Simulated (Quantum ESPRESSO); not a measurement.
**BP (F-43m): from Born charge to LO-TO splitting**

How high does the longitudinal optical mode of BP (F-43m) lie, given the transverse one, the Born charge and ε∞?

Main program and level: Quantum ESPRESSO 7.5; DFT LDA, scalar-relativistic, plane waves, GBRV ultrasoft pseudopotentials.

## 1. The relaxed structure

Symmetry: F-43m, No. 216, cubic system. The conventional cell has a = 4.493 Å, b = 4.493 Å, c = 4.493 Å, α = 90.00°, β = 90.00°, γ = 90.00°. B has 4 P at 1.95 Å nearest. P has 4 B at 1.95 Å nearest. Farther neighbours are not listed.

This is the cell after its relaxation at this level of theory, not the database cell from which that began.

## 2. What the response run gave

A linear-response run on the relaxed cell, with the response to an electric field; only its zone-centre results are used. Cutoff 50 Ry, k mesh 12×12×12.

What it wrote:

```text
[banners, grids, parts of the stress and lines that vanish by symmetry left out]
Program PHONON v.7.5
     Reading xml data from directory:

[...]
Exchange-correlation= PZ
                           (   1   1   0   0   0   0   0)
[...]
kinetic-energy cut-off    =      50.0000  Ry
     charge density cut-off    =     400.0000  Ry
     convergence threshold     =      1.0E-18
[...]
Exchange-correlation= PZ
                           (   1   1   0   0   0   0   0)
[...]
q = (   0.0000000   0.0000000   0.0000000 )
     25 Sym.Ops. (with q -> -q+G )
     G cutoff =  730.3675  (  20539 G-vectors)     FFT grid: ( 40, 40, 40)
     G cutoff =  365.1838  (   7391 G-vectors)  smooth grid: ( 27, 27, 27)
     number of k points=    72
[...]
Mode symmetry, T_d (-43m)  point group:
[...]
Dielectric constant
[...]
End of electric fields calculation
          Dielectric constant in cartesian axis
          (       9.213983815      -0.000000000       0.000000000 )
          (      -0.000000000       9.213983815      -0.000000000 )
          (       0.000000000      -0.000000000       9.213983815 )
          Effective charges (d Force / dE) in cartesian axis without acoustic sum rule applied (asr)
           atom    1  B     Mean Z*:       -0.63025
      Ex  (       -0.63025        0.00000       -0.00000 )
      Ey  (        0.00000       -0.63025       -0.00000 )
      Ez  (        0.00000        0.00000       -0.63025 )
           atom    2  P     Mean Z*:        0.62618
      Ex  (        0.62618       -0.00000       -0.00000 )
      Ey  (       -0.00000        0.62618        0.00000 )
      Ez  (       -0.00000        0.00000        0.62618 )
          Effective charges Sum: Mean:       -0.00408
[...]
Effective charges (d Force / dE) in cartesian axis with asr applied:
           atom    1  B     Mean Z*:       -0.62821
[...]
atom    2  P     Mean Z*:        0.62821
[...]
Representation #   1 modes #   1   2   3
[...]
End of self-consistent calculation
     Convergence has been achieved
     Representation #   2 modes #   4   5   6
[...]
End of self-consistent calculation
     Convergence has been achieved
[...]
Dielectric constant in cartesian axis
          (       9.213983815      -0.000000000       0.000000000 )
          (      -0.000000000       9.213983815      -0.000000000 )
          (       0.000000000      -0.000000000       9.213983815 )
          Effective charges (d Force / dE) in cartesian axis without acoustic sum rule applied (asr)
           atom    1  B     Mean Z*:       -0.63025
      Ex  (       -0.63025        0.00000       -0.00000 )
      Ey  (        0.00000       -0.63025       -0.00000 )
      Ez  (        0.00000        0.00000       -0.63025 )
           atom    2  P     Mean Z*:        0.62618
      Ex  (        0.62618       -0.00000       -0.00000 )
      Ey  (       -0.00000        0.62618        0.00000 )
      Ez  (       -0.00000        0.00000        0.62618 )
          Effective charges Sum: Mean:       -0.00408
[...]
Effective charges (d Force / dE) in cartesian axis with asr applied:
           atom    1  B     Mean Z*:       -0.62821
[...]
atom    2  P     Mean Z*:        0.62821
[...]
q = (    0.000000000   0.000000000   0.000000000 )
[...]
freq (    1) =      -0.210983 [THz] =      -7.037640 [cm-1]
     freq (    2) =      -0.210983 [THz] =      -7.037640 [cm-1]
     freq (    3) =      -0.210983 [THz] =      -7.037640 [cm-1]
     freq (    4) =      24.601761 [THz] =     820.626421 [cm-1]
     freq (    5) =      24.601761 [THz] =     820.626421 [cm-1]
     freq (    6) =      24.601761 [THz] =     820.626421 [cm-1]
[...]
Mode symmetry, T_d (-43m)  point group:
     freq (   1-   3) =         -7.0  [cm-1]   --> T_2  G_15 P_4   I+R
     freq (   4-   6) =        820.6  [cm-1]   --> T_2  G_15 P_4   I+R

   JOB DONE.
```

```tsv
quantity	value
cell volume Ω (Å³)	22.673
mass of B (u)	10.810
mass of P (u)	30.974
Born charge of B, raw (e)	-0.630
Born charge of P, raw (e)	0.626
ε∞	9.214
ω(TO) after the sum rule (cm⁻¹)	820.7
```

## 3. The calculation

The charges must sum to zero over the cell; taking off their mean, -0.002 e, leaves Z* = -0.628 e on B. In the polar mode B moves against P, so the reduced mass is μ = 10.81 × 30.97 / 41.78 = 8.013 u.

A longitudinal wave builds up a field that adds to the restoring force: ω(LO)² = ω(TO)² + 4π Z*² / (μ Ω ε∞), in Hartree atomic units. With μ = 14607 electron masses and Ω = 153.00 bohr³ the second term is 2.4082e-07 Ha², or 11600 cm⁻² (1 Ha = 219474.6 cm⁻¹).

So ω(LO) = √(673516 + 11600) = 827.7 cm⁻¹, and by the Lyddane-Sachs-Teller relation ε₀ = ε∞ (ω(LO)/ω(TO))² = 9.37.

## 4. Check against the program

The analysis program adds the same non-analytic term to the full matrix, here for q along (1 0 0).

What it wrote:

```text
[banner, memory and clock lines left out]
Program DYNMAT v.7.5

     Reading Dynamical Matrix from file g.dyn
     ...Force constants read
     ...epsilon and Z* read

     Polarizability (A^3 units)
     multiply by 0.267523 for Clausius-Mossotti correction
        14.820033   -0.000000    0.000000
        -0.000000   14.820033   -0.000000
         0.000000   -0.000000   14.820033

     IR activities are in (D/A)^2/amu units

# mode   [cm-1]    [THz]      IR
    1     -0.00   -0.0000    0.0000
    2      0.00    0.0000    0.0000
    3      0.00    0.0000    0.0000
    4    820.68   24.6034    1.1362
    5    820.68   24.6034    1.1362
    6    827.72   24.8144    1.1362
```

ε₀ comes from the program's run without a direction of q.

```tsv
quantity	by hand	program
ω(LO) (cm⁻¹)	827.7	827.7
ε₀	9.37	9.37
```

## 5. Summary of results

```json
{
  "TO mode": "820.7 cm⁻¹",
  "LO mode": "827.7 cm⁻¹",
  "static dielectric constant": "9.373"
}
```

In words: The LO mode of BP (F-43m) lies at 828 cm⁻¹, 7 cm⁻¹ above the TO mode; the formula meets the program within 0.1 cm⁻¹, as it must for a cubic crystal with one polar mode. ω(LO)² − ω(TO)² goes with Z*²/ε∞: an error of 5 % in ε∞ would move the LO mode by 0.3 cm⁻¹, and semilocal functionals tend to overestimate ε∞. These are harmonic values at zero temperature, at the volume of this functional, for the structure held cubic; stability elsewhere in the zone is no part of this calculation.

Wall times in the study that this comes from, which may hold more runs than are used here (LDA, BP, 2 atoms), on shared hosts:

| program | run | k-mesh | cutoff | hardware | runs | wall time |
| --- | --- | --- | --- | --- | --- | --- |
| Quantum ESPRESSO's pw.x | SCF | 6×6×6 | 50 Ry | 4 MPI ranks of Arm Neoverse V2 | 1 | 1.6 s |
| Quantum ESPRESSO's pw.x | cell relaxation | 10×10×10 | 60 Ry | 4 MPI ranks of Arm Neoverse V2 | 1 | 12 s |
| Quantum ESPRESSO's pw.x | SCF | 12×12×12 | 50 Ry | 4 MPI ranks of Arm Neoverse V2 | 1 | 4 s |
| Quantum ESPRESSO's ph.x | phonons by linear response | 12×12×12 | 50 Ry | 4 MPI ranks of Arm Neoverse V2 | 1 | 37 s |
| Quantum ESPRESSO's dynmat.x | zone-centre modes, IR and Raman | 12×12×12 | 50 Ry | 1 thread of Arm Neoverse V2 | 2 | 0.46 s each |

Each time is that of one step. Some steps read the files of earlier runs, which need not all be listed here.

[Host names and launcher messages were left out of these logs when they were recorded.]

[Logs are printed without paths, hosts, clocks, repeated set-up lines and the standing remarks that a program may print on its own settings, such as how far it seeks lower states.]

[Hosts, paths, dates, database ids (printed as entryN), source tags and the programs' standing remarks are cut or masked in the printed files.]
